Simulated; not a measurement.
The lowest singlet and triplet of C2H4 (SMILES [CH]C); geometries from B3LYP-D3(BJ)/def2-TZVP, each state relaxed from the structure named, with no frequency check.
Singlet at the triplet's geometry (charge 0, multiplicity 1):
```xyz
6

C      0.793    -0.289    -0.109
C     -0.594     0.139     0.044
H      1.753     0.141     0.140
H     -0.865     0.298     1.098
H     -1.283    -0.614    -0.352
H     -0.800     1.076    -0.493
```

A positive gap puts the triplet lower; no zero-point energy. U- takes an unrestricted singlet (broken symmetry where lower, unprojected). The triplet is unrestricted in single-reference levels. Active spaces average the two states.

Cores are frozen in the correlated methods.

Run with an electronic-structure code. Values without a source in brackets are computed.

Task: Estimate the gap E(singlet) − E(triplet), vertical, at the triplet's geometry that U-CCSD/cc-pVQZ (spin-contaminated) returns for this input.

Result: 8.6 kcal/mol

Task: What is the computed gap E(singlet) − E(triplet), vertical, at the triplet's geometry (SC-NEVPT2 on SA-CASSCF(2,2)/cc-pVDZ)?

Result: 21.6 kcal/mol

Task: Predict the gap E(singlet) − E(triplet), vertical, at the triplet's geometry from U-PBE/def2-TZVPP (spin-contaminated).

Result: 7.1 kcal/mol

Doubts at one or more of the structures used: the program's own flag: other amplitudes (U-CCSD/cc-pVQZ (spin-contaminated)).
